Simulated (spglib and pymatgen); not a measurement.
Space group Pm-3n (No. 223); a = b = c = 6.7097 Å, α = β = γ = 90.00°

```csv
atom,site,symmetry,x,y,z
Eu,2a,m-3.,0.0000,0.0000,0.0000
Pd,6c,-4m.2,0.0000,0.5000,0.2500
S,8e,.32,0.2500,0.2500,0.2500
```

Task: Decompose the zone-centre vibrations into irreducible representations and say which are IR or Raman active.

Result: Point group m-3m, 16 atoms in the primitive cell, 48 modes. Γ = 2A2g + 2Eg + 3T1g + 2T2g + A2u + Eu + 5T1u + 3T2u. Acoustic: T1u. IR active: 4T1u. Raman active: 2Eg + 2T2g. Silent: 2A2g + 3T1g + A2u + Eu + 3T2u. (Labels as in phonopy's character tables, standard setting.)

Structure: Materials Project mp-20961, relaxed with DFT. By spglib and pymatgen, symprec 0.01 Å.
